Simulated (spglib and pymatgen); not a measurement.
Space group I4/mmm (No. 139); a = b = 4.006 Å, c = 13.402 Å, α = β = γ = 90.00°

```tsv
atom	site	symmetry	x	y	z
K	2a	4/mmm	0.0000	0.0000	0.0000
As	4e	4mm	0.0000	0.0000	0.3523
Rh	4d	-4m2	0.0000	0.5000	0.2500
```

Describe the stacking of atomic layers parallel to (110) and the surface mesh of an ideal cut.

Surface mesh 5.665 Å × 7.275 Å, angle 112.9°, area 37.96 Å². The stacking repeats (up to a lateral shift) every 2.832 Å. Layers (atoms within 0.1 Å grouped), per mesh:

```tsv
layer	height (Å)	atoms	gap to next (Å)
1	0.00	Rh2	1.42
2	1.42	As2 K	1.42
```

Structure: Materials Project mp-34232, relaxed with DFT. Worked out with spglib and pymatgen to 0.01 Å.
